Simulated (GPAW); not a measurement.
# STM contrast on 1T-PdSeTe monolayer

Aim: Tersoff-Hamann images of 1T-PdSeTe monolayer at several biases.

Program: GPAW 26.7.0. Level of theory: GPAW, PAW setups; layer in a repeated cell with vacuum, relaxation of atoms and in-plane cell, in the first sound run; inputs show where later runs differ. Results are calculated unless marked as measured.

This is a report of a sequence of runs, with most program output left out.

## Step 1: Set-up

The cell holds 3 atoms: 1 Te, 1 Pd and 1 Se. Its edges and angles: a = 3.880 Å, b = 3.880 Å, c = 18.461 Å, α = 90.0°, β = 90.0°, γ = 120.0°. Vacuum lies along c.

Structure file:

```
Te Pd Se
1.0
     3.88000    0.00000    0.00000
    -1.94000    3.36018    0.00000
     0.00000    0.00000   18.46060
Te Pd Se
1 1 1
Cartesian
  1.9400 1.1201 8.0000
  0.0000 0.0000 9.4176
  0.0000 2.2401 10.4606
```

## Step 2: Relaxing the atoms

The atoms are relaxed first, since the surface dipole, and with it the work function, follows the positions of the outer layers.

Input file run.py:

```python
import json
import numpy as np
from ase import Atoms
from ase.filters import FrechetCellFilter
from ase.optimize import BFGS
from gpaw import GPAW, PW

slab = Atoms(
    ['Te', 'Pd', 'Se'],
    positions=[
        [1.94000, 1.12006, 8.00000],
        [0.00000, 0.00000, 9.41763],
        [-0.00000, 2.24012, 10.46056]],
    cell=[[3.88, 0.0, 0.0], [-1.94, 3.36018, 0.0], [0.0, 0.0, 18.4606]],
    pbc=[True, True, True])

slab.calc = GPAW(mode=PW(600), xc='PBE', kpts={'size': (9, 9, 1), 'gamma': True},
                 occupations={'name': 'fermi-dirac', 'width': 0.05}, nbands='160%',
                 convergence={'density': 1e-05}, maxiter=200,
                 symmetry={'tolerance': 1e-3}, txt='slab.txt')
result = {}
# The in-plane cell is free; stress needs a cell that repeats along all three vectors
path = []
opt = BFGS(FrechetCellFilter(slab, mask=[1, 1, 0, 0, 0, 1]), maxstep=0.2)
opt.attach(lambda: path.append((slab.get_potential_energy(), slab.positions.tolist(), slab.get_forces().tolist())))
result['relaxed'] = bool(opt.run(fmax=0.02, steps=45))
result['path'] = path
result['cell'] = slab.cell.tolist()
print('in-plane lattice', slab.cell.cellpar().round(4)[[0, 1, 5]])
energy = slab.get_potential_energy()
fermi = slab.calc.get_fermi_level()
v = slab.calc.get_electrostatic_potential().mean((0, 1)) - fermi
n = slab.calc.get_pseudo_density().mean((0, 1))
L = slab.cell[2, 2]
z = np.arange(len(v)) * L / len(v)
low, high = slab.positions[:, 2].min(), slab.positions[:, 2].max()
below, above = np.interp([low - 5.8, high + 5.8], z, v)
slopes = [np.interp(x, z, np.gradient(v, z)) for x in (low - 5.8, high + 5.8)]
eps = np.array([[slab.calc.get_eigenvalues(k, s) for k in range(len(slab.calc.get_ibz_k_points()))]
                for s in range(slab.calc.get_number_of_spins())]) - fermi
top, bottom = eps[eps < 0].max(), eps[eps > 0].min()
dipole = slab.get_dipole_moment()[2]
print(f'energy {energy:.4f} eV, Fermi level {fermi:.4f} eV, dipole {dipole:.5f} e A')
print(f'potential 5.8 A off the faces, from the Fermi level: lower {below:.4f} eV, upper {above:.4f} eV')
print(f'slope of the potential there: lower {slopes[0]:.5f}, upper {slopes[1]:.5f} eV/A')
print(f'nearest levels on the mesh: {top:.4f} and {bottom:.4f} eV')
print('magnetic moment', round(slab.get_magnetic_moment(), 3))
result.update(energy=energy, fermi=fermi, dipole=dipole, below=below, above=above, slopes=slopes, edges=[top, bottom],
              z=z.tolist(), v=v.tolist(), n=n.tolist(), positions=slab.positions.tolist(),
              forces=slab.get_forces(apply_constraint=False).tolist(), moments=slab.get_magnetic_moments().tolist())
json.dump(result, open('result.json', 'w'))
```

The run is started by

```sh
$ OMP_NUM_THREADS=1 OPENBLAS_NUM_THREADS=1 python run.py
```

Elapsed: 8.5 min, on 1 thread of Arm Neoverse V1, shared host; peak memory 0.44 GiB.

Numbers from this step:

- dipole along the normal: -0.07819 e·Å
- levels nearest the Fermi level on the mesh: -0.2034, 0.2578 eV from the Fermi level

Electrostatic potential energy of an electron (without an applied field's), less the Fermi level, planar mean against z:

```tsv
z (Å)	electrostatic potential energy of an electron (without an applied field's), less the Fermi level, planar mean (eV)
0	4.87
1	4.82
2	4.76
3	4.70
4	4.64
5	4.56
6	4.24
7	0.319
8	-16.9
9	-8.86
10	-6.16
11	-5.94
12	4.55
13	5.15
14	5.13
15	5.08
16	5.02
17	4.96
18	4.90
```

The pseudo valence density, planar mean by z:

z (Å), pseudo valence density, planar mean (e/Å³) and a bar:
```
      4.0       0.00 
      4.5       0.00 
      5.0       0.00 
      5.5       0.00 
      6.0       0.01 
      6.5       0.04 #
      7.0       0.15 ###
      7.5       0.23 #####
      8.0       0.13 ###
      8.5       0.40 #########
      9.0       0.88 ####################
      9.5       1.28 ##############################
     10.0       0.48 ###########
     10.5       0.24 ######
     11.0       0.28 ######
     11.5       0.13 ###
     12.0       0.03 #
     12.5       0.01 
     13.0       0.00 
     13.5       0.00 
     14.0       0.00
```

The relaxation lowered the energy of the cell by 0.214 eV (energies extrapolated to zero smearing; the optimiser's log prints free energies). The largest force left on a free atom is 0.018 eV/Å.

## Step 3: The slab's potential

The work function is the vacuum plateau of the electrostatic potential less the Fermi level; a dipole layer lets the two faces have plateaus of their own.

This step: GPAW, PAW setups; slab in vacuum (GPAW 26.7.0).

The cell differs from the one that the last finished run ended in (c 18.461 → 18.688 Å).

Input file run.py:

```python
import json
import numpy as np
from ase import Atoms
from ase.dft.stm import STM
from gpaw import GPAW, PW

slab = Atoms(
    ['Te', 'Pd', 'Se'],
    positions=[
        [1.94231, 1.12139, 8.00000],
        [0.00000, 0.00000, 9.40915],
        [-0.00000, 2.24279, 10.68769]],
    cell=[[3.88462, -0.0, 0.0], [-1.94231, 3.36418, 0.0], [0.0, 0.0, 18.6877]],
    pbc=[True, True, False])

slab.calc = GPAW(mode=PW(400), xc='PBE', kpts={'size': (9, 9, 1), 'gamma': True},
                 occupations={'name': 'fermi-dirac', 'width': 0.05}, nbands='160%',
                 convergence={'density': 1e-05}, maxiter=200,
                 poissonsolver={'dipolelayer': 'xy'},
                 symmetry={'tolerance': 1e-3}, txt='slab.txt')
result = {}
energy = slab.get_potential_energy()
fermi = slab.calc.get_fermi_level()
v = slab.calc.get_electrostatic_potential().mean((0, 1)) - fermi
n = slab.calc.get_pseudo_density().mean((0, 1))
L = slab.cell[2, 2]
z = np.arange(len(v)) * L / len(v)
low, high = slab.positions[:, 2].min(), slab.positions[:, 2].max()
below, above = np.interp([low - 5.8, high + 5.8], z, v)
slopes = [np.interp(x, z, np.gradient(v, z)) for x in (low - 5.8, high + 5.8)]
eps = np.array([[slab.calc.get_eigenvalues(k, s) for k in range(len(slab.calc.get_ibz_k_points()))]
                for s in range(slab.calc.get_number_of_spins())]) - fermi
top, bottom = eps[eps < 0].max(), eps[eps > 0].min()
dipole = slab.get_dipole_moment()[2]
print(f'energy {energy:.4f} eV, Fermi level {fermi:.4f} eV, dipole {dipole:.5f} e A')
print(f'potential 5.8 A off the faces, from the Fermi level: lower {below:.4f} eV, upper {above:.4f} eV')
print(f'slope of the potential there: lower {slopes[0]:.5f}, upper {slopes[1]:.5f} eV/A')
print(f'nearest levels on the mesh: {top:.4f} and {bottom:.4f} eV')
print('magnetic moment', round(slab.get_magnetic_moment(), 3))
result.update(energy=energy, fermi=fermi, dipole=dipole, below=below, above=above, slopes=slopes, edges=[top, bottom],
              z=z.tolist(), v=v.tolist(), n=n.tolist(), positions=slab.positions.tolist(),
              forces=slab.get_forces(apply_constraint=False).tolist(), moments=slab.get_magnetic_moments().tolist())

# Images need the states of the whole zone, up to time reversal
slab.calc = slab.calc.fixed_density(symmetry={'point_group': False}, txt='states.txt', nbands='250%',
                                    convergence={'bands': 'CBM+1.3'})
stm = STM(slab)
result['stm'] = []
for bias in [-1.0, 1.0]:
    height = high + 3.0
    current = stm.get_averaged_current(bias, height)
    x, y, h = stm.scan(bias, current)
    i, f = divmod(height / L * stm.ldos.shape[2], 1)
    I = abs((1 - f) * stm.ldos[:, :, int(i)] + f * stm.ldos[:, :, int(i) + 1])
    print(f'bias {bias} V: mean current at 3.0 A {current:.4e}, corrugation {np.ptp(h):.4f} A')
    result['stm'].append(dict(bias=bias, current=current, h=(h - high).tolist(), I=I.tolist()))
json.dump(result, open('result.json', 'w'))
```

It took 2.4 min on 1 thread; peak memory 0.38 GiB.

This step gave:

```
dipole along the normal                    : -0.05622 e·Å
levels nearest the Fermi level on the mesh : -0.2036, 0.2581 eV from the Fermi level
upper work function                        : 5.267 eV
lower work function                        : 4.491 eV
corrugation -1                             : 0.4855 Å
corrugation 1                              : 0.4301 Å
upper ionisation energy                    : 5.471 eV
```

The electrostatic potential energy of an electron (without an applied field's), less the Fermi level, planar mean by z:

```tsv
z (Å)	electrostatic potential energy of an electron (without an applied field's), less the Fermi level, planar mean (eV)
0.0	4.88
0.5	4.49
1.0	4.49
1.5	4.49
2.0	4.49
2.5	4.49
3.0	4.49
3.5	4.49
4.0	4.49
4.5	4.49
5.0	4.47
5.5	4.43
6.0	4.25
6.5	3.58
7.0	1.02
7.5	-7.24
8.0	-17.0
8.5	-9.30
9.0	-8.06
9.5	-11.1
10.0	-6.22
10.5	-12.2
11.0	-7.89
11.5	1.66
12.0	4.42
12.5	5.06
13.0	5.22
13.5	5.25
14.0	5.26
14.5	5.27
15.0	5.27
15.5	5.27
16.0	5.27
16.5	5.27
17.0	5.27
17.5	5.27
18.0	5.27
18.5	5.09
```

Pseudo valence density, planar mean against z:

z (Å), pseudo valence density, planar mean (e/Å³) and a bar from the least value:
```
     0.00       0.00 
     0.62       0.00 
     1.25       0.00 
     1.87       0.00 
     2.49       0.00 
     3.11       0.00 
     3.74       0.00 
     4.36       0.00 
     5.19       0.00 
     5.81       0.01 
     6.44       0.03 #
     7.06       0.14 ###
     7.68       0.21 #####
     8.31       0.27 ######
     8.93       0.60 ##############
     9.55       1.33 ##############################
    10.17       0.44 ##########
    10.80       0.19 ####
    11.42       0.18 ####
    12.04       0.03 #
    12.67       0.01 
    13.29       0.00 
    14.12       0.00 
    14.74       0.00 
    15.37       0.00 
    15.99       0.00 
    16.61       0.00 
    17.23       0.00 
    17.86       0.00 
    18.48       0.00
```

Tip height over the top atom over a1 and a2. Sample bias -1 V, constant current at the mean current 3.0 Å over the top atom.

Ten even steps from '0' (2.73 Å) to '9' (3.22 Å):
```
012345677776543210
123567888887653210
235678899887653211
346789999987643212
457899999987543223
568899999886542224
578999999875432234
678999998765322235
678899887654322345
678888876543212345
567777655432112345
556665543321112334
445544432211112234
333333222222222223
222222222333322222
111112233444332211
000123445555443210
001234556665543210
```
Columns: a1 from 0 to 0.944; rows upwards: a2 from 0 to 0.944.

Local density of states summed over the bias window over a1 and a2. Sample bias -1 V, constant height 3.0 Å over the top atom.

Ten even steps from '0' (0.47 × 1e-4 arbitrary) to '9' (1.49 × 1e-4 arbitrary):
```
000123445544321000
001234566654321000
012356777765321000
123567888765321000
234678998764321001
245789998754211111
346789987643211112
356788876532111112
456777765422100122
345666543221000122
344554432210000122
233333221100000112
222222111000000111
111111111000001111
000000111111111100
000000111222111000
000001122222211000
000012233433221000
```
Columns: a1 from 0 to 0.944; rows upwards: a2 from 0 to 0.944.

Tip height over the top atom over a1 and a2. Sample bias 1 V, constant current at the mean current 3.0 Å over the top atom.

Ten even steps from '_' (2.78 Å) to '@' (3.21 Å):
```
____::--==++**########**++==--::____
__::--==++####%%%%%%####++==--::____
::--==**##%%%%@@@@%%%%##**==--::....
--==++##%%@@@@@@@@@@%%##++==--::..::
==++##%%@@@@@@@@@@@@%%##++==::::::::
==**##%%@@@@@@@@@@%%##**==--::::::--
++##%%@@@@@@@@@@@@%%##++==::::::::==
++##%%@@@@@@@@@@%%##++==--::..::--==
++##%%%%@@@@%%%%##++==--::....::--==
++####%%%%%%####++==--::..__..::--==
++**########**++==--::..____..::--==
==++++**++++====--::..______..::--==
============--::::..________..::::--
----------::::::..............::::::
::::::::::::::::::::::::::::::::::::
______....::::::----------::::::....
______..::::--============--::::..__
______::--====++++**++++====--::____
```
Columns: a1 from 0 to 0.944; rows upwards: a2 from 0 to 0.944.

Local density of states summed over the bias window over a1 and a2. Sample bias 1 V, constant height 3.0 Å over the top atom.

Ten even steps from '_' (0.57 × 1e-4 arbitrary) to '@' (1.59 × 1e-4 arbitrary):
```
______..::--==++++++++==--::..______
____..::--++++******++++--::..______
__..::==++**##%%%%##**++==::..______
..::--++**%%%%@@%%%%**++--::..______
::--++**%%@@@@@@@@%%**++--::..____..
::==++##%%@@@@@@%%##++==::....__....
--++**%%@@@@@@@@%%**++--::..____..::
--++**%%%%@@%%%%**++--::..______..::
==++**##%%%%##**++==::..________..::
--++++******++++--::..__________..::
--==++++++++==--::..____________..::
::----==----::::..______________..::
::::::::::::....________________....
..............__________________....
____________________________________
____________..................______
__________....::::::::::::....______
________..::::----==----::::..______
```
Columns: a1 from 0 to 0.944; rows upwards: a2 from 0 to 0.944.

The layer is gapped, so the Fermi level lies somewhere inside the gap, set by smearing and numerics, and these work functions are no property of the material; the band edges below the vacuum level are. The potential is flat to 8.1e-5 eV/Å where it is read, so the vacuum is wide enough.

## Step 4: A changed run

One more run, with changed settings.

Changes to run.py since step 3:

```diff
@@ -3,3 +3,2 @@
 from ase import Atoms
-from ase.dft.stm import STM
 from gpaw import GPAW, PW
@@ -17,3 +16,3 @@
                  occupations={'name': 'fermi-dirac', 'width': 0.05}, nbands='160%',
-                 convergence={'density': 1e-05}, maxiter=200,
+                 convergence={'density': 1e-05}, maxiter=6,
                  poissonsolver={'dipolelayer': 'xy'},
@@ -42,16 +41,2 @@
               forces=slab.get_forces(apply_constraint=False).tolist(), moments=slab.get_magnetic_moments().tolist())
-
-# Images need the states of the whole zone, up to time reversal
-slab.calc = slab.calc.fixed_density(symmetry={'point_group': False}, txt='states.txt', nbands='250%',
-                                    convergence={'bands': 'CBM+1.3'})
-stm = STM(slab)
-result['stm'] = []
-for bias in [-1.0, 1.0]:
-    height = high + 3.0
-    current = stm.get_averaged_current(bias, height)
-    x, y, h = stm.scan(bias, current)
-    i, f = divmod(height / L * stm.ldos.shape[2], 1)
-    I = abs((1 - f) * stm.ldos[:, :, int(i)] + f * stm.ldos[:, :, int(i) + 1])
-    print(f'bias {bias} V: mean current at 3.0 A {current:.4e}, corrugation {np.ptp(h):.4f} A')
-    result['stm'].append(dict(bias=bias, current=current, h=(h - high).tolist(), I=I.tolist()))
 json.dump(result, open('result.json', 'w'))
```

Wall time 15 s (1 thread); peak memory 0.2 GiB.

The fault put into the input: too few SCF iterations (maxiter = 6).

## Step 5: What came out

```json
{
  "work function, upper and lower face (Fermi level placed in the gap by the smearing)": "5.267 and 4.491 eV",
  "ionisation energy from the upper face (highest filled level on the mesh)": "5.47 eV",
  "electron affinity from the upper face (lowest empty Kohn-Sham level on the mesh)": "5.01 eV",
  "dipole along the normal": "-0.0562 e Å",
  "corrugation at -1 V": "0.485 Å",
  "corrugation at 1 V": "0.430 Å"
}
```

In words: The tip height varies by 0.43 to 0.49 Å over the cell, much the same at every bias tried. Negative sample bias images filled states, positive bias empty ones. The two faces differ by 0.78 eV, the step that the slab's dipole makes (e p/(ε0 A) gives 0.78 eV), so the dipole layer is needed. The levels nearest the Fermi level on the mesh lie 0.462 eV apart, so the slab is gapped there: the smearing puts the Fermi level inside the gap, and from either face the ionisation energy is the work function plus 0.20 eV. Both are Kohn-Sham levels on the mesh, and semilocal gaps are too small, so the affinity tends to come out too large and the ionisation energy too small. The images are of Tersoff-Hamann type: an s-wave tip, no tip-sample forces, heights closer than in a microscope. With elements this heavy, spin-orbit coupling can move band edges by tenths of an eV. The relaxation of atoms and cell ran in a fully periodic cell without the dipole layer, so the atoms of this polar layer felt a small spurious field. Biases count from a Fermi level whose place in the gap is arbitrary, so only their reach past the band edges has a meaning. The layer's cell and atoms come from the relaxation; spin-orbit coupling and temperature are left out.

[Logs are printed without paths, hosts, clocks, repeated set-up lines and the standing remarks that a program may print on its own settings, such as how far it seeks lower states.]

[Hosts, paths, dates, database ids (printed as entryN), source tags and the programs' standing remarks are cut or masked in the printed files.]
